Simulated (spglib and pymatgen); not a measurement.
## LaMnFeSi2: one structure

Consider the following.

```xyz
5
Lattice="-2.0115 2.0115 5.1883 2.0115 -2.0115 5.1883 2.0115 2.0115 -5.1883" Properties=species:S:1:pos:R:3 pbc="T T T"
La     0.0000     0.0000     0.0000
Mn     2.0115     0.0000     2.5941
Fe     0.0000     2.0115     2.5941
Si     0.0000     0.0000     6.5503
Si     0.0000     0.0000     3.8262
```

Q: What is the symmetry of this crystal? Give space group, standard cell and sites.

A: Tetragonal, point group -42m, Pearson symbol tI10; the primitive cell holds 5 atoms. Sites, in one of the equivalent choices of origin:

Space group I-4m2 (No. 119); a = 4.0230 Å, b = 4.0230 Å, c = 10.3765 Å, α = 90.00°, β = 90.00°, γ = 90.00°

```json
[
 {"atom": "La", "site": "2a", "symmetry": "-4m2", "x": "0.0000", "y": "0.0000", "z": "0.0000"},
 {"atom": "Mn", "site": "2d", "symmetry": "-4m2", "x": "0.5000", "y": "0.0000", "z": "0.2500"},
 {"atom": "Fe", "site": "2c", "symmetry": "-4m2", "x": "0.0000", "y": "0.5000", "z": "0.2500"},
 {"atom": "Si", "site": "4e", "symmetry": "2mm.", "x": "0.0000", "y": "0.0000", "z": "0.3687"}
]
```

The structure is the DFT-relaxed one (GGA, GGA+U or r2SCAN) of Materials Project entry mp-1222805. Worked out with spglib and pymatgen to 0.01 Å.
